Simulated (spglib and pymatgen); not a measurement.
HoIn$_{5}$Co in P4/mmm

Space group P4/mmm (No. 123); a = 4.5372 Å, b = 4.5372 Å, c = 7.4262 Å, α = 90.00°, β = 90.00°, γ = 90.00°

```csv
atom,site,symmetry,x,y,z
Ho,1a,4/mmm,0.0000,0.0000,0.0000
In,4i,2mm.,0.0000,0.5000,0.3065
In,1c,4/mmm,0.5000,0.5000,0.0000
Co,1b,4/mmm,0.0000,0.0000,0.5000
```

Problem. Generate every atomic position in the conventional cell.

Solution. 7 atoms, in fractional coordinates:

| atom | x | y | z |
|---|---|---|---|
| Ho | 0.0000 | 0.0000 | 0.0000 |
| In | 0.0000 | 0.5000 | 0.3065 |
| In | 0.0000 | 0.5000 | 0.6935 |
| In | 0.5000 | 0.0000 | 0.3065 |
| In | 0.5000 | 0.0000 | 0.6935 |
| In | 0.5000 | 0.5000 | 0.0000 |
| Co | 0.0000 | 0.0000 | 0.5000 |

The structure is the DFT-relaxed one (GGA, GGA+U or r2SCAN) of Materials Project entry mp-21398. Worked out with spglib and pymatgen to 0.01 Å.
